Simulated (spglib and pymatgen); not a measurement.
```
Mg(ScSe2)2
1.0
    0.00000     5.59119     5.59119
    5.59119     0.00000     5.59119
    5.59119     5.59119     0.00000
Mg Sc Se
2 4 8
Cartesian
  8.38679   8.38679   8.38679
  5.59119   5.59119   5.59119
  1.39780   4.19340   4.19340
  4.19340   4.19340   1.39780
  4.19340   1.39780   4.19340
  1.39780   1.39780   1.39780
  9.86656   6.90703   6.90703
  7.07096   7.07096   4.11143
  6.90703   9.86656   6.90703
  4.11143   4.11143   4.11143
  9.86656   9.86656   9.86656
  7.07096   4.11143   7.07096
  6.90703   6.90703   9.86656
  4.11143   7.07096   7.07096
```

### Question
Compute the reciprocal basis b1, b2, b3 (a_i·b_j = 2π δ_ij).

### Answer
rows in 1/Å:
```
-0.5619   0.5619   0.5619
 0.5619  -0.5619   0.5619
 0.5619   0.5619  -0.5619
```

Zone volume 0.7096 Å⁻³.

### Question
Reduce the Γ-centred 8×8×8 Monkhorst–Pack mesh by symmetry and time reversal: how many points are left?

### Answer
29 of 512.

Structure: Materials Project mp-1001019, relaxed with DFT. Analysis: spglib and pymatgen, 0.01 Å.
